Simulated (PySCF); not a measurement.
C₂Br₂ClF, SMILES FC(Cl)=C(Br)Br. Geometry: PBE-D3(BJ)/def2-SVP. This is a generated structure with no PubChem entry under its InChIKey; it may be hypothetical.

Level of theory: PBE-D3(BJ)/def2-SVP in PySCF 2.14.0.

Harmonic wavenumbers (cm⁻¹): 101, 135, 167, 273, 275, 349, 458, 521, 775, 878, 1175, 1633. Rotational constants (GHz): 1.259, 0.9159, 0.5302; symmetry number 1.

Task: Work out the zero-point energy and the ideal-gas rigid-rotor harmonic-oscillator thermochemistry at 298.15 K and 1 atm.

Result: ZPE = ½ Σ hcν = ½ × 6741 cm⁻¹ = 9.64 kcal/mol. H − E(el) = 14.47 kcal/mol. Entropy in cal/(mol K): translation 42.31, rotation 30.64, vibration 14.90, total 87.85. G − E(el) = -11.73 kcal/mol. Cp = 22.76 cal/(mol K). Modes under 150 cm⁻¹ make the vibrational entropy uncertain.
